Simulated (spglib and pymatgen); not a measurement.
Simulated powder pattern, Cu Kα, λ = 1.54184 Å (kinematic, ideal powder, no thermal factors, no anomalous dispersion; the 14 strongest lines at most, above 1 %, up to 2θ = 90°):

```csv
2θ (°),I/Imax (%)
29.57,59
33.15,17
36.42,100
39.46,26
42.31,83
45.01,9.5
50.07,16
52.46,18
61.37,48
69.58,17
73.52,28
77.37,14
83.05,9.6
84.93,16
```

**Question.** Which structure gives this pattern?
A. Dy4Ga12Pt, Im-3m (No. 229), a = b = c = 8.5451 Å, α = β = γ = 90.00°
B. Dy4CdPt, F-43m (No. 216), a = b = c = 13.6249 Å, α = β = γ = 90.00°
C. Dy(SiPt)2, I4/mmm (No. 139), a = b = 4.1942 Å, c = 9.8704 Å, α = β = γ = 90.00°
D. Er4Ga12Pt, Im-3m (No. 229), a = b = c = 8.5008 Å, α = β = γ = 90.00°

**Answer.** A, Dy4Ga12Pt, Im-3m (No. 229), a = b = c = 8.5451 Å, α = β = γ = 90.00°

Other candidates: Dy(SiPt)2, DFT-relaxed, Materials Project mp-3148; Dy4CdPt, DFT-relaxed, Materials Project mp-1212919; Er4Ga12Pt, DFT-relaxed, Materials Project mp-1212821.

The structure is the DFT-relaxed one (GGA, GGA+U or r2SCAN) of Materials Project entry mp-1212792. (spglib and pymatgen; tolerance 0.01 Å.)
